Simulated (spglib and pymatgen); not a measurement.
```
Ce4Mg7Ge6
1.0
    8.43470    -2.25222     0.00000
    8.43470     2.25222     0.00000
   -6.89916     0.00000    10.71407
Ce Mg Ge
4 7 6
Cartesian
  1.82381   0.00000   4.18599
  8.14643   0.00000   6.52808
  5.14388   0.00000   1.76246
  4.82636   0.00000   8.95160
 -0.29632   0.00000   1.48711
 10.26656   0.00000   9.22695
 -1.67650   0.00000   4.25134
 11.64674   0.00000   6.46273
 10.56461   0.00000   1.64889
 -0.59437   0.00000   9.06517
  4.98512   0.00000   5.35703
 -2.46295   0.00000   7.02093
 12.43319   0.00000   3.69314
  2.40531   0.00000   0.23357
  7.56493   0.00000  10.48050
  8.14485   0.00000   3.32136
  1.82539   0.00000   7.39271
```

Task: Give the reciprocal lattice vectors (with 2π) and the volume of the Brillouin zone.

Result: rows in 1/Å:
```
 0.3725  -1.3949   0.2398
 0.3725   1.3949   0.2398
 0.0000   0.0000   0.5864
```

Zone volume 0.6094 Å⁻³.

Task: How many irreducible k-points remain of a Γ-centred 10×10×4 mesh, with time reversal?

Result: 117 of 400.

Structure: Materials Project mp-1205465, relaxed with DFT. Worked out with spglib and pymatgen to 0.01 Å.
